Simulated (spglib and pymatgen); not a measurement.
A powder of Ce₂InAu₂ is tetragonal.

Simulated powder pattern, Cu Kα, λ = 1.54184 Å (kinematic, ideal powder, no thermal factors, no anomalous dispersion; the 18 strongest lines at most, above 1 %, up to 2θ = 90°):

```json
[
 {"2θ (°)": "15.40", "I/Imax (%)": "12"},
 {"2θ (°)": "23.01", "I/Imax (%)": "8.0"},
 {"2θ (°)": "31.10", "I/Imax (%)": "5.9"},
 {"2θ (°)": "31.94", "I/Imax (%)": "18"},
 {"2θ (°)": "33.84", "I/Imax (%)": "100"},
 {"2θ (°)": "34.88", "I/Imax (%)": "39"},
 {"2θ (°)": "39.96", "I/Imax (%)": "13"},
 {"2θ (°)": "42.20", "I/Imax (%)": "9.0"},
 {"2θ (°)": "44.55", "I/Imax (%)": "7.0"},
 {"2θ (°)": "46.62", "I/Imax (%)": "11"},
 {"2θ (°)": "47.02", "I/Imax (%)": "13"},
 {"2θ (°)": "52.05", "I/Imax (%)": "7.2"},
 {"2θ (°)": "59.86", "I/Imax (%)": "16"},
 {"2θ (°)": "63.04", "I/Imax (%)": "11"},
 {"2θ (°)": "63.37", "I/Imax (%)": "6.8"},
 {"2θ (°)": "66.45", "I/Imax (%)": "13"},
 {"2θ (°)": "69.78", "I/Imax (%)": "6.3"},
 {"2θ (°)": "78.82", "I/Imax (%)": "9.0"}
]
```

Task: Index the lines and give the lattice centring and cell parameters.

Result: Centring P, a = 8.1344 Å, b = 8.1344 Å, c = 3.8648 Å, α = 90.00°, β = 90.00°, γ = 90.00°. Lines: 15.40° (110), 23.01° (001), 31.10° (220), 31.94° (201), 33.84° (211), 34.88° (310), 39.96° (320), 42.20° (311), 44.55° (400), 46.62° (321), 47.02° (002), 52.05° (411), 59.86° (312), 63.04° (511), 63.37° (322), 66.45° (521), 69.78° (441), 78.82° (213). The structure behind the pattern has space group P4/mbm (No. 127); the lines alone need not fix it.

The structure is the DFT-relaxed one (GGA, GGA+U or r2SCAN) of Materials Project entry mp-1206585. By spglib and pymatgen, symprec 0.01 Å.
